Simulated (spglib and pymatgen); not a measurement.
An unreduced description of a crystal follows.

```cif
data_CrTe2Tl
_chemical_formula_sum 'Cr1 Te2 Tl1'
_space_group_name_H-M_alt 'P 1'
_space_group_IT_number 1
_cell_length_a 8.94849
_cell_length_b 7.94888
_cell_length_c 8.94848
_cell_angle_alpha 27.340
_cell_angle_beta 133.125
_cell_angle_gamma 152.660
loop_
_space_group_symop_operation_xyz
  'x, y, z'
loop_
_atom_site_label
_atom_site_type_symbol
_atom_site_fract_x
_atom_site_fract_y
_atom_site_fract_z
_atom_site_occupancy
Cr1 Cr 0.10597 0.78804 0.25259 1
Te1 Te 0.43931 0.60474 0.58593 1
Te2 Te 0.77264 0.97134 0.91926 1
Tl1 Tl 0.10597 0.28804 0.25259 1
```

Reduce this cell to its standard setting and name the space group.

Trigonal, point group -3m, Pearson symbol hP4; the primitive cell holds 4 atoms. Sites, in one of the equivalent choices of origin:

Space group P-3m1 (No. 164); a = 4.110 Å, b = 4.110 Å, c = 7.949 Å, α = 90.00°, β = 90.00°, γ = 120.00°

```
atom  site  symmetry       x       y       z
----  ----  --------  ------  ------  ------
Cr      1b      -3m.  0.0000  0.0000  0.5000
Tl      1a      -3m.  0.0000  0.0000  0.0000
Te      2d       3m.  0.3333  0.6667  0.3167
```

Coordinates from mp-4638 of the Materials Project (computed, not measured). Analysis: spglib and pymatgen, 0.01 Å.
